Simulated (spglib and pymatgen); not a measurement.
## Sr$_{2}$SmGaCu$_{2}$O$_{7}$ structure problem

Space group Ima2 (No. 46); a = 23.2137 Å, b = 5.5718 Å, c = 5.4526 Å, α = 90.00°, β = 90.00°, γ = 90.00°

```
atom  site  symmetry       x       y       z
----  ----  --------  ------  ------  ------
Sr      8c         1  0.1522  0.4823  0.0016
Sm      4a       ..2  0.0000  0.0000  0.4993
Ga      4b       m..  0.7500  0.0684  0.0339
Cu      8c         1  0.0738  0.5011  0.4987
O       4b       m..  0.7500  0.1213  0.3826
O       8c         1  0.5666  0.2496  0.2489
O       8c         1  0.0635  0.2484  0.2498
O       8c         1  0.1772  0.4506  0.4688
```

Primitive lattice vectors (Å):
```
-11.6069    2.7859    2.7263
 11.6069   -2.7859    2.7263
 11.6069    2.7859   -2.7263
```

Problem. Give the reciprocal lattice vectors (with 2π) and the volume of the Brillouin zone.

Solution. rows in 1/Å:
```
0.0000  1.1277  1.1523
0.2707  0.0000  1.1523
0.2707  1.1277  0.0000
```

Zone volume 0.7034 Å⁻³.

Problem. How many irreducible k-points remain of a Γ-centred 10×10×10 mesh, with time reversal?

Solution. 171 of 1000.

Problem. Which high-symmetry points and path would a band plot use?

Solution. Several could match; the one computed here: the path of Hinuma et al. (seekpath, lattice type oI2): Γ–X, X–U_2, Y_0–Γ, Γ–Λ_0, G_2–X, Γ–R, R–W, W–S, S–Γ, Γ–T, T–W.

```
point       k1       k2       k3
-----  -------  -------  -------
Γ       0.0000   0.0000   0.0000
X      -0.5000   0.5000   0.5000
U_2    -0.2644   0.2644   0.7356
Y_0     0.2644  -0.2644   0.2644
Λ_0     0.2638   0.2638  -0.2638
G_2    -0.2638   0.7362   0.2638
R       0.0000   0.5000   0.0000
W       0.2500   0.2500   0.2500
S       0.5000   0.0000   0.0000
T       0.0000   0.0000   0.5000
```

Coordinates from mp-541330 of the Materials Project (computed, not measured). By spglib and pymatgen, symprec 0.01 Å.
